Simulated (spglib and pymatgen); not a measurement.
**CeSiHRu structure problem**

An unreduced description of a crystal follows.

```cif
data_H2Ce2Ru2Si2
_chemical_formula_sum 'Ce2 H2 Ru2 Si2'
_space_group_name_H-M_alt 'P 1'
_space_group_IT_number 1
_cell_length_a 8.34909
_cell_length_b 4.17475
_cell_length_c 9.33466
_cell_angle_alpha 63.434
_cell_angle_beta 26.566
_cell_angle_gamma 59.998
loop_
_space_group_symop_operation_xyz
  'x, y, z'
loop_
_atom_site_label
_atom_site_type_symbol
_atom_site_fract_x
_atom_site_fract_y
_atom_site_fract_z
_atom_site_occupancy
Ce1 Ce 0.53289 0.23237 0.74727 1
Ce2 Ce 0.37213 0.39313 0.24727 1
H1 H 0.20251 0.06275 0.24727 1
H2 H 0.70251 0.56275 0.74727 1
Ru1 Ru 0.70251 0.56275 0.24727 1
Ru2 Ru 0.20251 0.06275 0.74727 1
Si1 Si 0.86549 0.89977 0.24727 1
Si2 Si 0.03953 0.72573 0.74727 1
```

Question: Determine the space group and list the independent atoms.

Answer: Tetragonal, point group 4/mmm, Pearson symbol tP8; the primitive cell holds 8 atoms. Sites, in one of the equivalent choices of origin:

Space group P4/nmm, origin choice 1 (No. 129); a = b = 4.175 Å, c = 7.230 Å, α = β = γ = 90.00°

```csv
atom,site,symmetry,x,y,z
Ce,2c,4mm,0.0000,0.5000,0.3304
Si,2c,4mm,0.5000,0.0000,0.1630
H,2b,-4m2,0.5000,0.5000,0.5000
Ru,2a,-4m2,0.0000,0.0000,0.0000
```

Structure: Materials Project mp-604496, relaxed with DFT. Analysis: spglib and pymatgen, 0.01 Å.
